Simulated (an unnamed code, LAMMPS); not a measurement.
# What went wrong? glassy CaAl2Si6O16 (125 atoms)

Program: the unnamed code. The cell: 10 Al, 5 Ca, 80 O and 30 Si.

File input.yaml:

```yaml
crystal:
  lattice:
    - [11.75268, 0.0, 0.0]
    - [0.0, 11.75268, 0.0]
    - [0.0, 0.0, 11.75268]
  atoms:
    - { symbol: Al, position: [0.90781, 0.77729, 0.95352], spin: 2.0 }
    - { symbol: Al, position: [0.71307, 0.62387, 0.61921] }
    - { symbol: Al, position: [0.58129, 0.25973, 0.78334] }
    - { symbol: Al, position: [0.8447, 0.79751, 0.49028] }
    - { symbol: Al, position: [0.99389, 0.44821, 0.94613] }
    - { symbol: Al, position: [0.33322, 0.2096, 0.88294] }
    - { symbol: Al, position: [0.24819, 0.54822, 0.99241] }
    - { symbol: Al, position: [0.87724, 0.48503, 0.74647] }
    - { symbol: Al, position: [0.35499, 0.48307, 0.34291] }
    - { symbol: Al, position: [0.10695, 0.50129, 0.43336] }
    - { symbol: Ca, position: [0.14692, 0.34185, 0.23187] }
    - { symbol: Ca, position: [0.81456, 0.90985, 0.16494] }
    - { symbol: Ca, position: [0.51524, 0.02373, 0.73512] }
    - { symbol: Ca, position: [0.3865, 0.79264, 0.87601] }
    - { symbol: Ca, position: [0.6835, 0.33692, 0.57919] }
    - { symbol: O, position: [0.49964, 0.3221, 0.67537] }
    - { symbol: O, position: [0.96484, 0.03909, 0.26982] }
    - { symbol: O, position: [0.39721, 0.86065, 0.06861] }
    [... 101 atom lines left out ...]
    - { symbol: Si, position: [0.52991, 0.14543, 0.3814] }
    - { symbol: Si, position: [0.78174, 0.08509, 0.76136] }
    - { symbol: Si, position: [0.73485, 0.42082, 0.95043] }
    - { symbol: Si, position: [0.59379, 0.89671, 0.46509] }
    - { symbol: Si, position: [0.93159, 0.15671, 0.20586] }
    - { symbol: Si, position: [0.69995, 0.83119, 0.78888] }
kpoints:
  mp_grid: { grid: [1, 1, 1] }
hamiltonian:
  xc: pbe
scf:
  occupations: { method: fixed }
  max_iter: 80
output:
  forces: true
```

Command:

```console
dft run input.yaml --threads 8 --pin off --max-ram 15872MiB --backend cpu --events-out ev --progress --plain --runs-dir out
```

Log:

```text
Error: inconsistent input (magnetization.spin_polarized): false but per-atom `spin:`, `per_species`, `initial_magnetization`, `magnetic_field`, or `spin_locking` is set
```

Wall time 0.02 s (8 threads of Intel Xeon 6975P-C (Granite Rapids), shared host); peak memory 0.042 GiB.

**Question.** What is wrong with this input, and how is it mended?

A moment without spin polarisation: crystal.atoms[0].spin = 2.0 and starting moments = "other".

The fix is to switch spin polarisation on, or take the moment out.

The program refused it before any cycle.

[Logs are printed without paths, hosts, clocks, repeated set-up lines and the standing remarks that a program may print on its own settings, such as how far it seeks lower states.]

[Hosts, paths, dates, database ids (printed as entryN), source tags and the programs' standing remarks are cut or masked in the printed files.]
